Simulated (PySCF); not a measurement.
Gas-phase reaction: 3 C4H6 (butadiene) + 6 H = 4 C3H6 (propylene)

Method: PySCF energies plus ideal-gas RRHO corrections (1 bar). The comparison is the NASA 1993 polynomial table, which mixes measured and estimated data. † marks an energy on the PBE0/def2-TZVP geometry and frequencies. CCSD(T) freezes the core. Open shells (unrestricted): H (multiplicity 2); the rest are closed-shell singlets. CCSD(T) isn't extrapolated to the basis-set limit.

PBE0/def2-QZVP† gives ΔH°(298 K) = -1531.3 kJ.

### Question
What does CCSD(T)/def2-SVP† give, and where does the table lie?

### Answer
CCSD(T)/def2-SVP†: -1503.6 kJ. Table: -1559.1 kJ.
